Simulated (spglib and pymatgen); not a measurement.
## Y₄Sb₃: one structure

```
CELL_PARAMETERS angstrom
     -4.60184     4.60184     4.60184
      4.60184    -4.60184     4.60184
      4.60184     4.60184    -4.60184
ATOMIC_POSITIONS crystal
  Y  0.14362 0.50000 0.00000
  Y  0.50000 0.00000 0.64362
  Y  0.00000 0.14362 0.50000
  Y  0.85638 0.85638 0.85638
  Y  0.35638 0.35638 0.35638
  Y  0.00000 0.64362 0.50000
  Y  0.50000 0.00000 0.14362
  Y  0.64362 0.50000 0.00000
  Sb 0.25000 0.12500 0.87500
  Sb 0.87500 0.25000 0.12500
  Sb 0.75000 0.37500 0.62500
  Sb 0.62500 0.75000 0.37500
  Sb 0.12500 0.87500 0.25000
  Sb 0.37500 0.62500 0.75000
```

Q: Compute the reciprocal basis b1, b2, b3 (a_i·b_j = 2π δ_ij).

A: rows in 1/Å:
```
0.0000  0.6827  0.6827
0.6827  0.0000  0.6827
0.6827  0.6827  0.0000
```

Zone volume 0.6363 Å⁻³.

Q: Reduce the Γ-centred 5×5×5 Monkhorst–Pack mesh by symmetry and time reversal: how many points are left?

A: 10 of 125.

Structure: Materials Project mp-568320, relaxed with DFT. Analysis: spglib and pymatgen, 0.01 Å.
